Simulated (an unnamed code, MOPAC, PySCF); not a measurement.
FH2Sb (SMILES [F][SbH2]) and FH2Sb (SMILES [F][SbH2]) are pulled apart as rigid monomers along the line of their centres of mass, from the B3LYP-D3(BJ)/def2-TZVP minimum. Starting geometry (charge 0, multiplicity 1):
```xyz
8

F      1.004    -0.029     0.913
Sb    -0.707    -0.009    -0.048
H     -1.148    -1.595     0.441
H      0.040    -0.657    -1.468
F     -1.003     0.127     2.833
Sb     0.674    -0.238     3.785
H      0.794    -1.855     3.221
H     -0.194    -0.790     5.178
```

Interaction energies with rigid monomers; basis-set methods are counterpoise corrected unless marked otherwise.

Frozen-core correlation. Filled d and f shells under p-block atoms count as core. The state reached by PM6 isn't checked.

Codes used: unnamed code (Gaussian orbitals); MOPAC for PM6 (differences of heats of formation); PySCF for the dispersion terms. Values without a source in brackets are computed. In def2 rows elements past Kr take small-core potentials, without spin–orbit coupling.

```
F1···Sb6 (Å)  PM6 (kcal/mol)  r2SCAN-D3(BJ)/def2-TZVPPD (kcal/mol)  B3LYP/def2-TZVPPD (kcal/mol)  PBE0/def2-TZVPPD (kcal/mol)  CCSD(T)/def2-SVPD (kcal/mol)
------------  --------------  ------------------------------------  ----------------------------  ---------------------------  ----------------------------
2.63                   -2.67                                 -6.63                         -1.99                        -4.16                         -3.61
2.90                   -5.71                                 -7.96                         -4.48                        -5.78                         -6.45
3.31              (withheld)                                 -6.20                         -3.95                        -4.63                         -5.75
4.00                   -2.52                                 -2.94                         -1.90                        -2.25                         -3.00
5.13                   -0.67                                 -0.85                    (withheld)                        -0.68                         -0.95
```

**Question.** Complete the blanks.

**Answer.** 
- 3.31, PM6 (kcal/mol): -5.23
- 5.13, B3LYP/def2-TZVPPD (kcal/mol): -0.61

The unnamed code is a program for electronic structure.
